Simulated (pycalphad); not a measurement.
**Phase fractions of Al-13.91Mn-0.2428Mg (wt.%)**

All values are pycalphad results on the COST 507 light-alloy database (1999) (1 atm), not direct measurements. The database dates from 1999; later assessments differ in places, in temperatures and in the compounds included. Phase fractions are per mole of atoms. Diffusion is slow at the low end, where real alloys seldom reach equilibrium.

```
T (K)  liquid  AL4MN  AL6MN    fcc  AL12MN  ALMG_BETA
-----  ------  -----  -----  -----  ------  ---------
1150    1.000      -      -      -       -          -
1100    0.894  0.106      -      -       -          -
1050    0.787  0.213      -      -       -          -
1000    0.725  0.275      -      -       -          -
950     0.536      -  0.464      -       -          -
900         -      -  0.496  0.504       -          -
850         -      -  0.504  0.496       -          -
800         -      -  0.509  0.491       -          -
750         -      -  0.512  0.488       -          -
700         -      -  0.463  0.443   0.094          -
650         -      -  0.306  0.308   0.386          -
600         -      -  0.215  0.229   0.556          -
550         -      -  0.153  0.176   0.671          -
500         -      -  0.108  0.137   0.755          -
450         -      -  0.072  0.107   0.821          -
400         -      -      -  0.039   0.955      0.006
350         -      -      -  0.038   0.956      0.006
```

Database names, with the compositions (at.%) that they take in these runs: AL4MN: Al 80 Mn 20; AL6MN: Al 86 Mn 14; AL12MN: Al 92 Mn 8; ALMG_BETA: Al 61 Mg 39.
